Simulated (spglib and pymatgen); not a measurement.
Eu(SiAu)$_{2}$ in I4/mmm

Space group I4/mmm (No. 139); a = b = 4.3570 Å, c = 10.1358 Å, α = β = γ = 90.00°

```
atom  site  symmetry       x       y       z
----  ----  --------  ------  ------  ------
Eu      2a     4/mmm  0.0000  0.0000  0.0000
Si      4e       4mm  0.0000  0.0000  0.3847
Au      4d      -4m2  0.0000  0.5000  0.2500
```

**Question.** Describe the stacking of atomic layers parallel to (001) and the surface mesh of an ideal cut.

**Answer.** Surface mesh 4.357 Å × 4.357 Å, angle 90.0°, area 18.98 Å². The stacking repeats (up to a lateral shift) every 5.068 Å. Layers (atoms within 0.1 Å grouped), per mesh:

| layer | height (Å) | atoms | gap to next (Å) |
|---|---|---|---|
| 1 | 0.00 | Si | 1.17 |
| 2 | 1.17 | Eu | 1.17 |
| 3 | 2.34 | Si | 1.37 |
| 4 | 3.70 | Au2 | 1.37 |

The structure is the DFT-relaxed one (GGA, GGA+U or r2SCAN) of Materials Project entry mp-21229. Worked out with spglib and pymatgen to 0.01 Å.
